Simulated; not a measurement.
System: 1 ML Ni on Au(111), hcp site, 3 substrate layers.

The cell holds 4 atoms: 3 Au and 1 Ni. Its edges and angles: a = 2.849 Å, b = 2.849 Å, c = 20.801 Å, α = 90.0°, β = 90.0°, γ = 120.0°. pseudomorphic film on a typed substrate lattice, hard-sphere layer spacings, unrelaxed, 14 A of vacuum. Vacuum lies along c.

```xyz
4
Lattice="2.8491 0.0000 0.0000 -1.4246 2.4674 0.0000 0.0000 0.0000 20.8011" Properties=species:S:1:pos:R:3
Au    0.0000    0.0000    7.0000
Au    1.4246    0.8225    9.3498
Au    0.0000    1.6450   11.6996
Ni    1.4246    0.8225   13.8011
```

Method: PBEsol; plane-wave spin-polarised DFT, collinear, PAW, exchange couplings from one run's states; PAW set soft_1. Settings: cutoff 420 eV, 18×18×1 k-mesh, Fermi-Dirac occupations, smearing width 0.1 eV, search for lower states off, 28×28×1 mesh for the sums, bands up to c76, rigid moments, strain -0.01, strain kind biaxial, strain axis vacuum axis, PAW set soft 1, starting moments 0 0 0 0.7 μB. The run is spin-polarised. Functional: PBEsol. Couplings at rigid moments, which can miss size and sign. The program's own search for lower states was off in the run that this rests on.

In doubt: couplings from runs with rigid moments are approximate, which bears on exchange couplings and what follows from them.

**Question.** What does the calculation give for the J_ij?

The strongest coupling is positive, which favours parallel moments, and the two atoms that it joins are parallel in this run. The largest J_ij, 3.49 meV, joins Ni and Ni at 2.85 Å; values above a tenth of it reach out to 4.93 Å.

J_ij by shell of neighbours. Convention: E = -sum over ordered pairs i != j of J_ij e_i.e_j, unit vectors, each pair twice; J > 0 favours parallel moments.

| from | to | distance (Å) | count | J_ij (meV) |
| --- | --- | --- | --- | --- |
| Ni4 | Ni | 2.85 | 6 | 3.49 |
| Ni4 | Ni | 4.93 | 6 | 0.635 |
| Ni4 | Ni | 5.70 | 6 | -0.0676 |
| Ni4 | Ni | 7.54 | 12 | 0.0556 |
| Ni4 | Ni | 8.55 | 6 | -0.150 |
| Ni4 | Ni | 9.87 | 6 | 0.0284 |

Measured cost of this study's runs, whether or not they are used above (PBEsol, spin-polarised, NiAu3, 4 atoms, k-mesh 18×18×1, cutoff 420 eV), all on 4 threads of Arm Neoverse V2, shared host:

| run | runs | wall time |
| --- | --- | --- |
| SCF | 1 | 16 s |
| SCF, exchange couplings and bands, from a saved state | 4 | 2.3 to 14 min each |
| SCF and magnetic anisotropy, from a saved state | 1 | 2.7 min |
| SCF, exchange couplings and bands | 6 | 2.3 to 2.7 min each |

Each time is that of one step. Some steps read the files of earlier runs, which need not all be listed here.

[Logs and program files are shortened in this print: banners, set-up blocks, solver, clock and traceback lines can be left out without a mark of their own.]

[Logs are printed without paths, hosts, clocks, repeated set-up lines and the standing remarks that a program may print on its own settings, such as how far it seeks lower states.]

[Hosts, paths, dates, database ids (printed as entryN), source tags and the programs' standing remarks are cut or masked in the printed files.]

[Where a cell is said to come from a database of computed structures, the database is the Materials Project.]
